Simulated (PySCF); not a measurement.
Homolysis of single bonds, series Al Cl-H. Isolated molecules, 0 K electronic values unless said otherwise. Strings in code marks are SMILES.

Method: PySCF 2.14.0 with TPSSh-D3(BJ)/def2-TZVP. 

| species | dipole moment (D) |
|---|---|
| whole molecule (`[Cl][Al]([Cl])[Cl]`) | 0.00 |
| radical fragment (`[Cl]`) | 0.00 |
| radical fragment (`[Cl][Al][Cl]`) | 1.45 |
| whole molecule (`[Cl][AlH][Cl]`) | 1.00 |
| radical fragment (`[AlH][Cl]`) | 1.49 |
| whole molecule (`[AlH2][Cl]`) | 1.22 |
| radical fragment (`[AlH2]`) | 0.43 |
| whole molecule (`[AlH3]`) | 0.00 |
